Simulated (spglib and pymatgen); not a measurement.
Space group Pnma (No. 62); a = 6.587 Å, b = 4.069 Å, c = 7.424 Å, α = 90.00°, β = 90.00°, γ = 90.00°

```json
[
 {"atom": "Sc", "site": "4c", "symmetry": ".m.", "x": "0.0092", "y": "0.2500", "z": "0.6935"},
 {"atom": "Si", "site": "4c", "symmetry": ".m.", "x": "0.2826", "y": "0.2500", "z": "0.3923"},
 {"atom": "Pd", "site": "4c", "symmetry": ".m.", "x": "0.1707", "y": "0.2500", "z": "0.0724"}
]
```

Q: Decompose the zone-centre vibrations into irreducible representations and say which are IR or Raman active.

A: Point group mmm, 12 atoms in the primitive cell, 36 modes. Γ = 6Ag + 3B1g + 6B2g + 3B3g + 3Au + 6B1u + 3B2u + 6B3u. Acoustic: B1u + B2u + B3u. IR active: 5B1u + 2B2u + 5B3u. Raman active: 6Ag + 3B1g + 6B2g + 3B3g. Silent: 3Au. (Labels as in phonopy's character tables, standard setting.)

Coordinates from mp-1102080 of the Materials Project (computed, not measured). By spglib and pymatgen, symprec 0.01 Å.
